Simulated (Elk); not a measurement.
Elk run on BPt (P1, 2 atoms in the cell): self-consistent single point.

Method: PBE, all-electron FP-LAPW, Elk's shipped species files, APW+lo basis with extra local orbitals run with Elk.

```
BPt
1.0
    0.00000     2.31592     2.31592
    2.31592     0.00000     2.31592
    2.31592     2.31592     0.00000
B Pt
1 1
Direct
  0.00495   0.00290   0.99157
  0.49505   0.49710   0.50843
```

Reference input (self-consistent single point, DFT, PBE, all-electron FP-LAPW, Elk's shipped species files, APW+lo basis with extra local orbitals): xctype = 20; rgkmax = 7.5; stype = 3; swidth = 0.00499791 Ha; ngridk = 6 6 6; gmaxvr = 14 1/bohr; nxlo = 2; lorbcnd = true; rmtscf = 0.88; lmaxi = 3. This run's input differs from it in these lines:

```diff
@@ -7,3 +7,3 @@
 rgkmax
-  7.5
+  8.04
```

Output (repeated stretches shortened):

```
│ Self-consistent loop started │
│ Loop number : 1 │
 total energy                :     -18447.3941366
│ Loop number : 2 │
 total energy                :     -18448.7938124
RMS change in Kohn-Sham potential (target) :    3.303319089     (  0.1000000000E-05)
Absolute change in total energy (target)   :    1.399675841     (  0.1000000000E-03)
│ Loop number : 3 │
 total energy                :     -18446.0418018
RMS change in Kohn-Sham potential (target) :    3.188013143     (  0.1000000000E-05)
Absolute change in total energy (target)   :    2.402091694     (  0.1000000000E-03)
│ Loop number : 4 │
   [... lines left out ...]
Absolute change in total energy (target)   :   0.2297466672E-03 (  0.1000000000E-03)
│ Loop number : 15 │
 total energy                :     -18471.6863245
RMS change in Kohn-Sham potential (target) :   0.1475403495E-05 (  0.1000000000E-05)
Absolute change in total energy (target)   :   0.8363429515E-05 (  0.1000000000E-03)
│ Loop number : 16 │
 total energy                :     -18471.6862830
RMS change in Kohn-Sham potential (target) :   0.3727940652E-06 (  0.1000000000E-05)
Absolute change in total energy (target)   :   0.3941291652E-04 (  0.1000000000E-03)
Convergence targets achieved

│ Loop number : 17 │

Energies :
 Fermi                       :     0.397207176132
 total energy                :     -18471.6862662

Density of states at Fermi energy :    27.75590692
 (states/Hartree/unit cell)

Estimated indirect band gap :   0.3577306424E-02
 from k-point    146 to k-point    134
Estimated direct band gap   :   0.5927341074E-02
 at k-point    134

Charges :
 core                        :    50.00000000
 valence                     :    33.00000000
 interstitial                :    3.302192859
 muffin-tins (core leakage)
  species :    1 (B)
   atom    1                 :    3.291435400     (  0.2910719221E-03)
  species :    2 (Pt)
   atom    1                 :    76.40637174     (  0.9110453454E-03)
 total in muffin-tins        :    79.69780714
 total calculated charge     :    82.99359682
 total charge                :    83.00000000
 error                       :   0.6403177957E-02

│ Self-consistent loop stopped │
```

The run converged in 17 iterations. The count includes the last loop, which Elk runs after its targets are met. Against the reference run the free energy goes down by 11.6 meV/atom.

The starting cell was generated: these elements placed on a structure prototype, without a prior relaxation; it need not be a known phase or ordering of this composition. Its atoms were displaced at random. Spin-orbit coupling is off. Spin polarisation is off. Values depend on the basis (sphere radii, cutoffs, local orbitals), which need not be converged. The log's line on a gap gives a spacing of levels on this mesh, which the program prints for metals too.

Cost on one core of a shared machine: roughly 4 min.
